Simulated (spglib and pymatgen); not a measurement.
```cif
data_Al4Cl16Sb8Se8
_chemical_formula_sum 'Al4 Sb8 Se8 Cl16'
_space_group_name_H-M_alt 'P-1'
_space_group_IT_number 2
_space_group_name_Hall '-P 1'
_cell_length_a 9.42794
_cell_length_b 11.58601
_cell_length_c 11.92811
_cell_angle_alpha 67.993
_cell_angle_beta 78.158
_cell_angle_gamma 72.810
loop_
_space_group_symop_operation_xyz
  'x, y, z'
  '-x, -y, -z'
loop_
_atom_site_label
_atom_site_type_symbol
_atom_site_symmetry_multiplicity
_atom_site_Wyckoff_symbol
_atom_site_fract_x
_atom_site_fract_y
_atom_site_fract_z
_atom_site_occupancy
Al1 Al 2 i 0.18810 0.68180 0.45670 1
Al2 Al 2 i 0.10750 0.18390 0.97730 1
Sb1 Sb 2 i 0.65480 0.01230 0.57110 1
Sb2 Sb 2 i 0.44010 0.37010 0.33420 1
Sb3 Sb 2 i 0.43550 0.14680 0.17600 1
Sb4 Sb 2 i 0.70580 0.44110 0.00590 1
Se1 Se 2 i 0.37720 0.14870 0.53280 1
Se2 Se 2 i 0.65060 0.21600 0.23600 1
Se3 Se 2 i 0.24010 0.34730 0.22110 1
Se4 Se 2 i 0.48870 0.59870 0.09830 1
Cl1 Cl 2 i 0.26410 0.55410 0.62950 1
Cl2 Cl 2 i 0.37600 0.75620 0.34360 1
Cl3 Cl 2 i 0.12470 0.57510 0.36920 1
Cl4 Cl 2 i 0.01030 0.83820 0.48010 1
Cl5 Cl 2 i 0.10770 0.38330 0.92960 1
Cl6 Cl 2 i 0.12470 0.09350 0.17100 1
Cl7 Cl 2 i 0.10570 0.81940 0.05860 1
Cl8 Cl 2 i 0.29480 0.09720 0.87510 1
```

### Question
Decompose the zone-centre vibrations into irreducible representations and say which are IR or Raman active.

### Answer
Point group -1, 36 atoms in the primitive cell, 108 modes. Γ = 54Ag + 54Au. Acoustic: 3Au. IR active: 51Au. Raman active: 54Ag. Silent: none. (Labels as in phonopy's character tables, standard setting.)

Structure: Materials Project mp-1194909, relaxed with DFT. Worked out with spglib and pymatgen to 0.01 Å.
